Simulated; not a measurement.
C2H3AlF, SMILES `C=[CH][Al-][F]` (excited triplet; C–C–Al–F torsion 0°) (charge -1, multiplicity 3). This triplet is an excited state, 1.13 eV above the relaxed singlet at the level B3LYP/aug-cc-pVTZ // PBE0-D3(BJ)/def2-TZVPD.

These are r2SCAN0/aug-cc-pVTZ // PBE0-D3(BJ)/def2-TZVPD run with values and carry that method's errors.

Input for the program:
```yaml
crystal:
  periodic: [false, false, false]
  atoms:
    - { symbol: C, position_ang: [-1.043389, -0.270543, 0.015555] }
    - { symbol: C, position_ang: [-0.036428, 0.634342, 0.157904] }
    - { symbol: Al, position_ang: [1.874672, 0.419038, -0.044651] }
    - { symbol: F, position_ang: [2.498326, -1.114764, -0.468955] }
    - { symbol: H, position_ang: [-2.091925, -0.009113, 0.163512] }
    - { symbol: H, position_ang: [-0.851532, -1.306752, -0.254247] }
    - { symbol: H, position_ang: [-0.349724, 1.647792, 0.430882] }
basis:
  gaussian: { orbitals: aug-cc-pVTZ }
hamiltonian:
  xc: r2scan0
total_charge: -1
magnetization:
  spin_polarized: true
  initial_magnetization: 2
```

Output:

```
Functional definition: r2SCAN0
1152 factors; their error is unknown
mean field evaluation 1: about -11427.1537 eV, gradient 3.7e1 eV
mean field evaluation 2: about -11368.5075 eV, gradient 8.4e1 eV
mean field evaluation 4: about -11435.3801 eV, gradient 4.2e0 eV
mean field evaluation 8: about -11435.5412 eV, gradient 1.7e-1 eV
mean field evaluation 16: about -11435.5540 eV, gradient 4.0e-3 eV
mean field evaluation 32: about -11434.7034 eV, gradient 1.8e0 eV
mean field -11435.55398172 eV, -420.2488575314 hartree, gradient 2.6e-5 eV, S^2 2.020160; 3 other end points of the search recorded, 0 dependent functions left out
reference -11435.55405212 eV, -420.2488601183 hartree; 20, 18 occupied and 237, 239 virtual orbitals, 1152 factors
Total energy: -11435.55405212 eV, -420.2488601183 hartree
```
